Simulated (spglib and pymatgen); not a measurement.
**Mg2VBiO6 in Cmcm**

Space group Cmcm (No. 63); a = 8.015 Å, b = 12.616 Å, c = 5.520 Å, α = β = γ = 90.00°

| atom | site | symmetry | x | y | z |
|---|---|---|---|---|---|
| Mg | 8g | ..m | 0.1921 | 0.4096 | 0.2500 |
| V | 4c | m2m | 0.0000 | 0.6987 | 0.2500 |
| Bi | 4c | m2m | 0.0000 | 0.0895 | 0.2500 |
| O | 8g | ..m | 0.3252 | 0.2770 | 0.2500 |
| O | 8f | m.. | 0.0000 | 0.3822 | 0.0106 |
| O | 8e | 2.. | 0.1714 | 0.0000 | 0.0000 |

### Question
Generate every atomic position in the conventional cell.

### Answer
40 atoms, in fractional coordinates:

```json
[
 {"atom": "Mg", "x": "0.1921", "y": "0.4096", "z": "0.2500"},
 {"atom": "Mg", "x": "0.1921", "y": "0.5904", "z": "0.7500"},
 {"atom": "Mg", "x": "0.3079", "y": "0.0904", "z": "0.7500"},
 {"atom": "Mg", "x": "0.3079", "y": "0.9096", "z": "0.2500"},
 {"atom": "Mg", "x": "0.6921", "y": "0.0904", "z": "0.7500"},
 {"atom": "Mg", "x": "0.6921", "y": "0.9096", "z": "0.2500"},
 {"atom": "Mg", "x": "0.8079", "y": "0.4096", "z": "0.2500"},
 {"atom": "Mg", "x": "0.8079", "y": "0.5904", "z": "0.7500"},
 {"atom": "V", "x": "0.0000", "y": "0.3013", "z": "0.7500"},
 {"atom": "V", "x": "0.0000", "y": "0.6987", "z": "0.2500"},
 {"atom": "V", "x": "0.5000", "y": "0.1987", "z": "0.2500"},
 {"atom": "V", "x": "0.5000", "y": "0.8013", "z": "0.7500"},
 {"atom": "Bi", "x": "0.0000", "y": "0.0895", "z": "0.2500"},
 {"atom": "Bi", "x": "0.0000", "y": "0.9105", "z": "0.7500"},
 {"atom": "Bi", "x": "0.5000", "y": "0.4105", "z": "0.7500"},
 {"atom": "Bi", "x": "0.5000", "y": "0.5895", "z": "0.2500"},
 {"atom": "O", "x": "0.1748", "y": "0.2230", "z": "0.7500"},
 {"atom": "O", "x": "0.1748", "y": "0.7770", "z": "0.2500"},
 {"atom": "O", "x": "0.3252", "y": "0.2770", "z": "0.2500"},
 {"atom": "O", "x": "0.3252", "y": "0.7230", "z": "0.7500"},
 {"atom": "O", "x": "0.6748", "y": "0.2770", "z": "0.2500"},
 {"atom": "O", "x": "0.6748", "y": "0.7230", "z": "0.7500"},
 {"atom": "O", "x": "0.8252", "y": "0.2230", "z": "0.7500"},
 {"atom": "O", "x": "0.8252", "y": "0.7770", "z": "0.2500"},
 {"atom": "O", "x": "0.0000", "y": "0.3822", "z": "0.0106"},
 {"atom": "O", "x": "0.0000", "y": "0.3822", "z": "0.4894"},
 {"atom": "O", "x": "0.0000", "y": "0.6178", "z": "0.5106"},
 {"atom": "O", "x": "0.0000", "y": "0.6178", "z": "0.9894"},
 {"atom": "O", "x": "0.5000", "y": "0.1178", "z": "0.5106"},
 {"atom": "O", "x": "0.5000", "y": "0.1178", "z": "0.9894"},
 {"atom": "O", "x": "0.5000", "y": "0.8822", "z": "0.0106"},
 {"atom": "O", "x": "0.5000", "y": "0.8822", "z": "0.4894"},
 {"atom": "O", "x": "0.1714", "y": "0.0000", "z": "0.0000"},
 {"atom": "O", "x": "0.1714", "y": "0.0000", "z": "0.5000"},
 {"atom": "O", "x": "0.3286", "y": "0.5000", "z": "0.0000"},
 {"atom": "O", "x": "0.3286", "y": "0.5000", "z": "0.5000"},
 {"atom": "O", "x": "0.6714", "y": "0.5000", "z": "0.0000"},
 {"atom": "O", "x": "0.6714", "y": "0.5000", "z": "0.5000"},
 {"atom": "O", "x": "0.8286", "y": "0.0000", "z": "0.0000"},
 {"atom": "O", "x": "0.8286", "y": "0.0000", "z": "0.5000"}
]
```

The structure is the DFT-relaxed one (GGA, GGA+U or r2SCAN) of Materials Project entry mp-23111. Analysis: spglib and pymatgen, 0.01 Å.
